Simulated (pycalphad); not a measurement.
## Effect of Cu content in Al-Li-Cu

CALPHAD calculation (pycalphad, COST 507 light-alloy database (1999)), 1 atm. The database dates from 1999; later assessments differ in places, in temperatures and in the compounds included. Amounts are mole fractions of atoms. Kinetics are ignored, which matters at the lower temperatures.

```json
[
 {"alloy": "Al-0.65Li-0.19Cu (at.%)", "liquidus (K)": "933", "first solid": "fcc", "solidus (K)": "921", "phases at 500 K": "fcc 1.00, ALCULI_TB under 0.01, ALCULI_T1 under 0.01"},
 {"alloy": "Al-0.65Li-0.56Cu (at.%)", "liquidus (K)": "930", "first solid": "fcc", "solidus (K)": "898", "phases at 500 K": "fcc 0.98, ALCULI_TB 0.02"},
 {"alloy": "Al-0.65Li-0.74Cu (at.%)", "liquidus (K)": "929", "first solid": "fcc", "solidus (K)": "887", "phases at 500 K": "fcc 0.98, ALCULI_TB 0.02"},
 {"alloy": "Al-0.65Li-1.11Cu (at.%)", "liquidus (K)": "927", "first solid": "fcc", "solidus (K)": "868", "phases at 500 K": "fcc 0.97, ALCULI_TB 0.03"},
 {"alloy": "Al-0.65Li-2.96Cu (at.%)", "liquidus (K)": "916", "first solid": "fcc", "solidus (K)": "817", "phases at 500 K": "fcc 0.91, ALCULI_TB 0.07, ALCU_THETA 0.02"}
]
```

Database names, with the compositions (at.%) that they take in these runs: ALCULI_TB: Al 60 Cu 32 Li 8; ALCULI_T1: Al 50 Li 25 Cu 25; ALCU_THETA: Al 67 Cu 32.
